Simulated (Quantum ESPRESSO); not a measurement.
# Quantum ESPRESSO run on BaMg14Zn (P1, 16 atoms in the cell): self-consistent single point

Level of theory: PBEsol, SSSP 1.1.2 efficiency (PBE) pseudopotentials (plane waves; Quantum ESPRESSO 7.5).

The input file:

```fortran
&CONTROL
    calculation = 'scf',
    outdir = './work',
    pseudo_dir = './',
    verbosity = 'high',
    tprnfor = .true.,
    tstress = .true.,
/
&SYSTEM
    ibrav = 0,
    nat = 16,
    ntyp = 3,
    ecutwfc = 50,
    ecutrho = 400,
    occupations = 'smearing',
    smearing = 'gaussian',
    degauss = 0.0073499,
    input_dft = 'pbesol',
/
&ELECTRONS
    conv_thr = 1.0d-10,
    mixing_beta = 0.3,
/
ATOMIC_SPECIES
Ba   137.3270  Ba.pbe-spn-kjpaw_psl.1.0.0.UPF
Mg    24.3050  Mg.pbe-n-kjpaw_psl.0.3.0.UPF
Zn    65.3800  Zn_pbe_v1.uspp.F.UPF
CELL_PARAMETERS {angstrom}
   6.600090000     0.000000000     0.000000000
  -3.300045000     5.715846000     0.000000000
   0.000000000     0.000000000    10.515180000
ATOMIC_POSITIONS {angstrom}
Ba    0.024951640    0.012717757    5.227684828
Mg    4.877506110    2.828554983   -0.015099799
Mg    3.342651881    0.068115737    0.042008144
Mg    1.702803420    2.783514117    0.024090277
Mg   -1.525884707    2.936064331    5.272090433
Mg   -0.021404092    5.609897079    5.280428971
Mg    1.592044009    2.906719177    5.265886477
Mg   -1.600993731    4.752160080    2.421372559
Mg    1.658840220    4.763185947    8.115962925
Mg    0.026997668    1.978900191    2.365463347
Mg   -1.595472756    4.740631219    8.081357468
Mg    1.606996513    4.722866370    2.428954004
Mg   -0.062285049    1.935122527    8.092230164
Mg    3.264922621    1.888967070    2.692306687
Mg    3.234634808    1.906743351    7.815165686
Zn   -0.026090156   -0.012666315   -0.018832687
K_POINTS {automatic}
3 3 2  0 0 0
```

The program printed (abridged):

```
     file Ba.pbe-spn-kjpaw_psl.1.0.0.UPF: wavefunction(s)  5S 6S renormalized
     file Mg.pbe-n-kjpaw_psl.0.3.0.UPF: wavefunction(s)  3S renormalized
     G-vector sticks info
     --------------------
     sticks:   dense  smooth     PW     G-vecs:    dense   smooth      PW
     Sum        4267    2149    595               361705   127853   18713

     bravais-lattice index     =            0
     lattice parameter (alat)  =      12.4724  a.u.
     unit-cell volume          =    2676.9711 (a.u.)^3
     number of atoms/cell      =           16
     number of atomic types    =            3
     number of electrons       =        58.00
     number of Kohn-Sham states=           35
     kinetic-energy cutoff     =      50.0000  Ry
     charge density cutoff     =     400.0000  Ry
     scf convergence threshold =      1.0E-10
     mixing beta               =       0.3000
     number of iterations used =            8  plain     mixing
     Exchange-correlation= PBESOL
                           (   1   4  10   8   0   0   0)

     crystal axes: (cart. coord. in units of alat)
               a(1) = (   1.000000   0.000000   0.000000 )
               a(2) = (  -0.500000   0.866025   0.000000 )
               a(3) = (   0.000000   0.000000   1.593187 )

     reciprocal axes: (cart. coord. in units 2 pi/alat)
               b(1) = (  1.000000  0.577350 -0.000000 )
               b(2) = (  0.000000  1.154700  0.000000 )
               b(3) = (  0.000000 -0.000000  0.627673 )

     ./Ba.pbe-spn-kjpaw_psl.1.0.0.UPF
     Pseudo is Projector augmented-wave + core cor, Zval = 10.0
     Shape of augmentation charge: PSQ
     Using radial grid of 1251 points,  7 beta functions with:
     Q(r) pseudized with 0 coefficients

     ./Mg.pbe-n-kjpaw_psl.0.3.0.UPF
     Pseudo is Projector augmented-wave + core cor, Zval =  2.0
     Shape of augmentation charge: PSQ
     Using radial grid of 1129 points,  4 beta functions with:
   [... lines left out ...]
        16        Zn     tau(  16) = ( -0.0050610 -0.0022160 -0.0017910  )

     number of k points=    10  Gaussian smearing, width (Ry)=  0.0073
                       cart. coord. in units 2pi/alat
        k(    1) = (   0.0000000   0.0000000   0.0000000), wk =   0.1111111
        k(    2) = (   0.0000000   0.0000000  -0.3138363), wk =   0.1111111
        k(    3) = (   0.0000000   0.3849002   0.0000000), wk =   0.2222222
        k(    4) = (   0.0000000   0.3849002  -0.3138363), wk =   0.2222222
        k(    5) = (   0.3333333   0.5773502   0.0000000), wk =   0.2222222
        k(    6) = (   0.3333333   0.5773502  -0.3138363), wk =   0.2222222
        k(    7) = (  -0.3333333   0.1924501   0.0000000), wk =   0.2222222
        k(    8) = (   0.3333333   0.1924501   0.0000000), wk =   0.2222222
        k(    9) = (  -0.3333333   0.1924501  -0.3138363), wk =   0.2222222
        k(   10) = (   0.3333333   0.1924501  -0.3138363), wk =   0.2222222

     Dense  grid:   361705 G-vectors     FFT dimensions: (  80,  80, 128)

     Smooth grid:   127853 G-vectors     FFT dimensions: (  60,  60,  90)

     Initial potential from superposition of free atoms

     starting charge      57.9699, renormalised to      58.0000
     Self-consistent Calculation

     iteration #  1     ecut=    50.00 Ry     beta= 0.30
     Davidson diagonalization with overlap

---- Real-time Memory Report at c_bands before calling an iterative solver
          1289 MiB given to the printing process from OS
           278 MiB allocation reported by mallinfo(arena+hblkhd)
------------------
     ethr =  1.00E-02,  avg # of iterations =  4.1

     negative rho (up, down):  8.398E-04 0.000E+00

     total energy              =   -1349.04793997 Ry
     estimated scf accuracy    <       0.97904945 Ry

     iteration #  2     ecut=    50.00 Ry     beta= 0.30
     Davidson diagonalization with overlap

---- Real-time Memory Report at c_bands before calling an iterative solver
          1453 MiB given to the printing process from OS
           327 MiB allocation reported by mallinfo(arena+hblkhd)
------------------
     ethr =  1.69E-03,  avg # of iterations =  3.3

     negative rho (up, down):  4.128E-03 0.000E+00

     total energy              =   -1349.13929349 Ry
   [... lines left out ...]

     negative rho (up, down):  2.985E-02 0.000E+00

     total energy              =   -1349.35217847 Ry
     estimated scf accuracy    <       0.07616315 Ry

   [... 34 blocks of this kind left out ...]

     iteration # 38     ecut=    50.00 Ry     beta= 0.30
     Davidson diagonalization with overlap

---- Real-time Memory Report at c_bands before calling an iterative solver
          1503 MiB given to the printing process from OS
           359 MiB allocation reported by mallinfo(arena+hblkhd)
------------------
     ethr =  1.38E-12,  avg # of iterations =  3.0

     total energy              =   -1349.36033810 Ry
     estimated scf accuracy    <          2.1E-10 Ry

     iteration # 39     ecut=    50.00 Ry     beta= 0.30
     Davidson diagonalization with overlap

---- Real-time Memory Report at c_bands before calling an iterative solver
          1503 MiB given to the printing process from OS
           359 MiB allocation reported by mallinfo(arena+hblkhd)
------------------
     ethr =  3.54E-13,  avg # of iterations =  5.7
     End of self-consistent calculation

          k = 0.0000 0.0000 0.0000 ( 15963 PWs)   bands (ev):

  -121.6820 -75.8500 -75.8403 -75.8397 -23.4330  -8.8773  -8.8737  -8.8441
    -2.6347  -2.6287  -2.6256  -2.6122  -2.6115  -2.4779  -0.9009  -0.8837
     1.6702   1.8811   1.9006   2.0579   2.2745   2.2971   2.6400   2.8276
     3.0846   3.1021   3.1331   3.2594   3.2735   3.3539   3.3620   3.5072
     3.9090   4.4931   4.5117

     occupation numbers
     1.0000   1.0000   1.0000   1.0000   1.0000   1.0000   1.0000   1.0000
     1.0000   1.0000   1.0000   1.0000   1.0000   1.0000   1.0000   1.0000
     1.0000   1.0000   1.0000   1.0000   1.0000   1.0000   1.0000   1.0000
     1.0000   1.0000   1.0000   1.0000   1.0000   1.0000   1.0000   1.0000
     0.9997   0.0000   0.0000

          k = 0.0000 0.0000-0.3138 ( 15932 PWs)   bands (ev):

  -121.6820 -75.8499 -75.8403 -75.8397 -23.4330  -8.8773  -8.8737  -8.8442
    -2.6343  -2.6286  -2.6256  -2.6122  -2.6115  -2.3283  -1.6966   0.5825
     0.7009   1.9547   2.1019   2.1316   2.1984   2.2294   2.3104   2.3412
     2.3722   2.4396   3.1657   3.5610   3.5973   4.2472   4.2556   4.4896
     4.5082   4.8666   5.0785

     occupation numbers
     1.0000   1.0000   1.0000   1.0000   1.0000   1.0000   1.0000   1.0000
     1.0000   1.0000   1.0000   1.0000   1.0000   1.0000   1.0000   1.0000
     1.0000   1.0000   1.0000   1.0000   1.0000   1.0000   1.0000   1.0000
     1.0000   1.0000   1.0000   1.0000   1.0000   0.0910   0.0730   0.0000
     0.0000   0.0000   0.0000

   [... 8 blocks of this kind left out ...]

     the Fermi energy is     4.1528 ev

!    total energy              =   -1349.36033810 Ry
     estimated scf accuracy    <          3.2E-11 Ry
     smearing contrib. (-TS)   =      -0.00383187 Ry
     internal energy E=F+TS    =   -1349.35650623 Ry

     The total energy is F=E-TS. E is the sum of the following terms:
     one-electron contribution =    -613.30072863 Ry
     hartree contribution      =     320.94325534 Ry
     xc contribution           =     -83.73429509 Ry
     ewald contribution        =    -178.30734124 Ry
   [... lines left out ...]
     atom    4 type  2   force =     0.00135447    0.00160054   -0.00658029
     atom    5 type  2   force =    -0.00427781   -0.00404352   -0.00127629
     atom    6 type  2   force =     0.00733898    0.00322612   -0.00055703
     atom    7 type  2   force =     0.00122275    0.00099095   -0.00022739
     atom    8 type  2   force =    -0.00581528    0.00036426   -0.00467721
     atom    9 type  2   force =     0.00149515    0.00038488    0.00292954
     atom   10 type  2   force =    -0.00518110   -0.00925582    0.00209748
     atom   11 type  2   force =    -0.00460391    0.00363389    0.00473504
     atom   12 type  2   force =     0.00622843    0.00373512   -0.00229858
     atom   13 type  2   force =     0.00415282   -0.00383350    0.00304172
     atom   14 type  2   force =     0.00437132    0.00139196    0.00197318
     atom   15 type  2   force =     0.00308128   -0.00038860    0.00105230
     atom   16 type  3   force =     0.00039171    0.00013121    0.00164619

     Total force =     0.024883     Total SCF correction =     0.000004

          total   stress  (Ry/bohr**3)                   (kbar)     P=       -9.14
  -0.00005138   0.00000054  -0.00000419           -7.56        0.08       -0.62
   0.00000054  -0.00005395   0.00000111            0.08       -7.94        0.16
  -0.00000419   0.00000111  -0.00008108           -0.62        0.16      -11.93

   JOB DONE.
```

The run converged in 39 iterations.

The starting cell comes from a database of computed structures (which also holds hypothetical and non-ambient phases and stackings), without a prior relaxation at this level. Its atoms were displaced at random from the sites of space group no. 187.

Cost on one core of a shared machine: roughly 7 min.
